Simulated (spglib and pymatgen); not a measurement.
This cell was written in a non-standard basis with a shifted origin.

```yaml
crystal:
  lattice:
    - [-3.01487, 12.21698, 12.43110]
    - [2.82898, 1.68859, -2.25599]
    - [-8.31967, 5.33582, 0.62846]
  atoms:
    - { symbol: Se, position: [0.63102, 0.35419, 0.71360] }
    - { symbol: Se, position: [0.86329, 0.90373, 0.53087] }
    - { symbol: Se, position: [0.03657, 0.21281, 0.16667] }
    - { symbol: Se, position: [0.25207, 0.67403, 0.91239] }
    - { symbol: Se, position: [0.15762, 0.85419, 0.68700] }
    - { symbol: Se, position: [0.53657, 0.17403, 0.12789] }
    - { symbol: Se, position: [0.65762, 0.53265, 0.36546] }
    - { symbol: Se, position: [0.36329, 0.48311, 0.11025] }
    - { symbol: Se, position: [0.92535, 0.40373, 0.96881] }
    - { symbol: Se, position: [0.13102, 0.03265, 0.39206] }
    - { symbol: Se, position: [0.42535, 0.98311, 0.54819] }
    - { symbol: Se, position: [0.75207, 0.71281, 0.95117] }
    - { symbol: Sr, position: [0.96586, 0.63382, 0.65839] }
    - { symbol: Sr, position: [0.82278, 0.13382, 0.30147] }
    - { symbol: Sr, position: [0.46586, 0.75302, 0.77759] }
    - { symbol: Sr, position: [0.32278, 0.25302, 0.42067] }
    - { symbol: Zr, position: [0.58693, 0.86311, 0.26661] }
    - { symbol: Zr, position: [0.08693, 0.52373, 0.92723] }
    - { symbol: Zr, position: [0.20171, 0.36311, 0.15183] }
    - { symbol: Zr, position: [0.70171, 0.02373, 0.81245] }
```

Problem. Find the space group, the conventional cell and the occupied Wyckoff positions.

Solution. Orthorhombic, point group mmm, Pearson symbol oP20; the primitive cell holds 20 atoms. Sites, in one of the equivalent choices of origin:

Space group Pnma (No. 62); a = 9.063 Å, b = 3.993 Å, c = 14.656 Å, α = 90.00°, β = 90.00°, γ = 90.00°

```csv
atom,site,symmetry,x,y,z
Sr,4c,.m.,0.0596,0.7500,0.1785
Zr,4c,.m.,0.1697,0.2500,0.4426
Se,4c,.m.,0.0194,0.2500,0.6078
Se,4c,.m.,0.1608,0.2500,0.0133
Se,4c,.m.,0.2897,0.2500,0.2810
```

The structure is the DFT-relaxed one (GGA, GGA+U or r2SCAN) of Materials Project entry mp-541570. Analysis: spglib and pymatgen, 0.01 Å.
